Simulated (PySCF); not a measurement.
Gas-phase reaction: SiH + SiH2F2 → 2 SiHF + H

Method: PySCF energies plus ideal-gas RRHO corrections (1 bar). † marks an energy on the PBE0/def2-TZVP geometry and frequencies; other levels use their own. MP2 and CCSD(T) freeze the core. 6-31G* has spherical d functions here. Open shells (unrestricted): SiH (multiplicity 2), H (multiplicity 2); the rest are closed-shell singlets. Spin-orbit splitting is ignored; it lowers the true energy and changes the entropy of SiH. B3LYP is the form with VWN-RPA correlation. SiHF: computed as isolated molecules; such fragments, hydroxides, amides, oligomers or adducts are transient or little studied in the gas. MP2 isn't extrapolated to the basis-set limit. CCSD(T) isn't extrapolated to the basis-set limit.

```json
[
 {"level": "B3LYP/6-31G*", "ΔH°(298 K), kJ": "311"},
 {"level": "B3LYP/def2-TZVP†", "ΔH°(298 K), kJ": "305"},
 {"level": "BLYP/def2-TZVP†", "ΔH°(298 K), kJ": "(withheld)"},
 {"level": "CCSD(T)/def2-SVP†", "ΔH°(298 K), kJ": "(withheld)"},
 {"level": "HF/6-31G*", "ΔH°(298 K), kJ": "316"},
 {"level": "HF/def2-TZVP†", "ΔH°(298 K), kJ": "319"},
 {"level": "MP2/def2-TZVPP†", "ΔH°(298 K), kJ": "314"},
 {"level": "PBE/def2-SVP", "ΔH°(298 K), kJ": "(withheld)"},
 {"level": "PBE/def2-TZVP†", "ΔH°(298 K), kJ": "290"},
 {"level": "PBE0/def2-SVP†", "ΔH°(298 K), kJ": "(withheld)"},
 {"level": "PBE0/def2-TZVP", "ΔH°(298 K), kJ": "313"}
]
```

Problem. What belongs in the gaps?

Solution. 
- BLYP/def2-TZVP†, ΔH°(298 K), kJ: 284
- CCSD(T)/def2-SVP†, ΔH°(298 K), kJ: 303
- PBE/def2-SVP, ΔH°(298 K), kJ: 287
- PBE0/def2-SVP†, ΔH°(298 K), kJ: 309
